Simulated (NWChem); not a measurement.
Isomers of C2H4BFO2, each optimised at B3LYP/6-31G* with NWChem, gas phase unless a solvent is named. Flexible species stand in one conformer each, which need not be the lowest. Pople sets run with spherical d functions. Relative energies count from the lowest isomer at each level and are electronic, without zero-point energy, on those geometries. Shieldings are non-relativistic GIAO values without spin-orbit effects.

A: FB1OCCO1
B: OB(O)/C=C\F
C: COB(F)C=O
D: OB1OC[C@H]1F

```tsv
quantity	A	B	C	D
relative energy, B3LYP/6-31G* (kcal/mol)	0.0	42.9	41.3	59.5
relative energy, B3LYP/def2-TZVP (kcal/mol)	0.0	31.5	40.0	53.1
relative energy, PBE0/def2-TZVP (kcal/mol)	0.0	35.1	46.0	52.5
dipole (D), B3LYP/6-31G*	3.18	3.78	0.90	2.01
11B shift against boron trifluoride, PBE0/pcSseg-1 (ppm)	10.3	14.5	-1.0	18.3
```
